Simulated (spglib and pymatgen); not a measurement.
```cif
data_H8O16P4Rb4
_chemical_formula_sum 'Rb4 H8 P4 O16'
_space_group_name_H-M_alt 'I-42d'
_space_group_IT_number 122
_space_group_name_Hall 'I -4 2bw'
_cell_length_a 7.62999
_cell_length_b 7.62999
_cell_length_c 7.48063
_cell_angle_alpha 90.000
_cell_angle_beta 90.000
_cell_angle_gamma 90.000
loop_
_atom_site_label
_atom_site_type_symbol
_atom_site_symmetry_multiplicity
_atom_site_Wyckoff_symbol
_atom_site_fract_x
_atom_site_fract_y
_atom_site_fract_z
_atom_site_occupancy
Rb1 Rb 4 b 0.00000 0.00000 0.50000 1
H1 H 8 d 0.13487 0.25000 0.12500 1
P1 P 4 a 0.00000 0.00000 0.00000 1
O1 O 16 e 0.14055 0.09185 0.11805 1
```

Problem. Which lines does a powder of this crystal give with Ag Kα radiation (λ = 0.560885 Å)?

Solution. Simulated powder pattern, Ag Kα, λ = 0.560885 Å (kinematic, ideal powder, no thermal factors, no anomalous dispersion; the 30 strongest lines at most, above 1 %, up to 2θ = 30°):

| 2θ (°) | d (Å) | I/Imax (%) | hkl |
|---|---|---|---|
| 6.02 | 5.342 | 2.8 | (101) |
| 8.43 | 3.815 | 83 | (200) |
| 10.37 | 3.105 | 18 | (211) |
| 10.47 | 3.074 | 100 | (112) |
| 11.93 | 2.698 | 29 | (220) |
| 13.38 | 2.408 | 17 | (301) |
| 13.59 | 2.370 | 11 | (103) |
| 15.83 | 2.036 | 14 | (321) |
| 15.90 | 2.028 | 59 | (312) |
| 16.01 | 2.013 | 11 | (213) |
| 16.91 | 1.907 | 4.1 | (400) |
| 17.96 | 1.796 | 8.5 | (411) |
| 18.92 | 1.706 | 15 | (420) |
| 19.23 | 1.679 | 15 | (204) |
| 19.93 | 1.621 | 16 | (332) |
| 20.02 | 1.613 | 3.7 | (323) |
| 21.03 | 1.537 | 14 | (224) |
| 21.62 | 1.495 | 3.4 | (501)+(431) |
| 22.02 | 1.468 | 3.1 | (105) |
| 23.29 | 1.389 | 18 | (512) |
| 24.00 | 1.349 | 6.6 | (440) |
| 24.25 | 1.335 | 15 | (404) |
| 24.88 | 1.302 | 4.0 | (433)+(503) |
| 25.48 | 1.272 | 2.9 | (600) |
| 25.71 | 1.260 | 15 | (424) |
| 26.21 | 1.237 | 2.9 | (611) |
| 26.25 | 1.235 | 14 | (532) |
| 26.70 | 1.215 | 5.6 | (116) |
| 26.88 | 1.206 | 6.9 | (620) |
| 29.33 | 1.108 | 10 | (316) |

Structure: Materials Project mp-642831, relaxed with DFT. Worked out with spglib and pymatgen to 0.01 Å.
